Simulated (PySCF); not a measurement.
Gas-phase reaction: 3 (CH3)3Si → 3 H2CSiH2 + 3 CH3 + C3H6 (propylene)

Method: PySCF energies plus ideal-gas RRHO corrections (1 bar). † marks an energy on the PBE0/def2-TZVP geometry and frequencies; other levels use their own. 6-31G* has spherical d functions here. Open shells (unrestricted): (CH3)3Si (multiplicity 2), CH3 (multiplicity 2); the rest are closed-shell singlets. B3LYP is the form with VWN-RPA correlation. (CH3)3Si, H2CSiH2: computed as isolated molecules; such fragments, hydroxides, amides, oligomers or adducts are transient or little studied in the gas.

| level | ΔH°(298 K), kJ |
|---|---|
| B3LYP/6-31G* | ? |
| M06-2X/def2-TZVP† | 1011 |
| PBE/def2-SVP | ? |
| PBE/def2-TZVP† | 968 |
| PBE0/def2-SVP† | ? |
| ωB97X-V/def2-TZVP† | 1009 |

### Question
Complete the blanks.

### Answer

- B3LYP/6-31G*, ΔH°(298 K), kJ: 921
- PBE/def2-SVP, ΔH°(298 K), kJ: 985
- PBE0/def2-SVP†, ΔH°(298 K), kJ: 1026
